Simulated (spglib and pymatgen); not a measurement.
Simulated powder pattern, Cu Kα1, λ = 1.54056 Å (kinematic, ideal powder, no thermal factors, no anomalous dispersion; the 14 strongest lines at most, above 1 %, up to 2θ = 90°):

```json
[
 {"2θ (°)": "19.55", "I/Imax (%)": "6.0"},
 {"2θ (°)": "30.32", "I/Imax (%)": "51"},
 {"2θ (°)": "36.26", "I/Imax (%)": "21"},
 {"2θ (°)": "37.00", "I/Imax (%)": "100"},
 {"2θ (°)": "39.70", "I/Imax (%)": "55"},
 {"2θ (°)": "54.85", "I/Imax (%)": "26"},
 {"2θ (°)": "57.29", "I/Imax (%)": "4.2"},
 {"2θ (°)": "57.39", "I/Imax (%)": "18"},
 {"2θ (°)": "64.84", "I/Imax (%)": "6.6"},
 {"2θ (°)": "66.29", "I/Imax (%)": "11"},
 {"2θ (°)": "69.71", "I/Imax (%)": "14"},
 {"2θ (°)": "69.81", "I/Imax (%)": "12"},
 {"2θ (°)": "70.28", "I/Imax (%)": "29"},
 {"2θ (°)": "85.54", "I/Imax (%)": "5.8"}
]
```

**Question.** Which structure gives this pattern?
(A) HoInPt4, F-43m (No. 216), a = b = c = 7.6461 Å, α = β = γ = 90.00°
(B) NdIn5Co, P4/mmm (No. 123), a = b = 4.5870 Å, c = 7.5654 Å, α = β = γ = 90.00°
(C) HoIn5Co, P4/mmm (No. 123), a = b = 4.5372 Å, c = 7.4262 Å, α = β = γ = 90.00°

**Answer.** C, HoIn5Co, P4/mmm (No. 123), a = b = 4.5372 Å, c = 7.4262 Å, α = β = γ = 90.00°

Other candidates: NdIn5Co, DFT-relaxed, Materials Project mp-1078125; HoInPt4, DFT-relaxed, Materials Project mp-1025022.

Coordinates from mp-21398 of the Materials Project (computed, not measured). (spglib and pymatgen; tolerance 0.01 Å.)
